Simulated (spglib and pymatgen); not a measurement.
Film: HoAl2Ni, Cmcm (No. 63), a = 4.0148 Å, b = 10.1367 Å, c = 6.8344 Å, α = β = γ = 90.00°.

Substrate: GaN, P6₃mc (No. 186), a = b = 3.1889 Å, c = 5.1924 Å, α = β = 90.00°, γ = 120.00°; face (110).

Task: Find a small coincidence cell for low-index faces of HoAl2Ni on GaN (110), and its misfit.

Result: One answer among several that fit: lattice matching after Zur and McGill, cells up to 250 Å², about 3 % in length and 1 % in angle, strain as put on the film; geometry alone, chemistry at the interface ignored.

```
film face  film meshes  substrate meshes  area (Å²)  side 1 (Å)  side 2 (Å)  angle (°)  strain 1 (%)  strain 2 (%)
---------  -----------  ----------------  ---------  ----------  ----------  ---------  ------------  ------------
(100)             none                 –          –           –           –          –             –             –
(010)             none                 –          –           –           –          –             –             –
(001)               11                 8      229.4        5.52       41.54       90.0          +1.3          +1.2
(110)                3                 4      114.7        5.52       20.77       90.0          +1.3          +1.3
```

GaN: Structure: Materials Project mp-804, relaxed with DFT.

Structure: Materials Project mp-16503, relaxed with DFT. (spglib and pymatgen; tolerance 0.01 Å.)
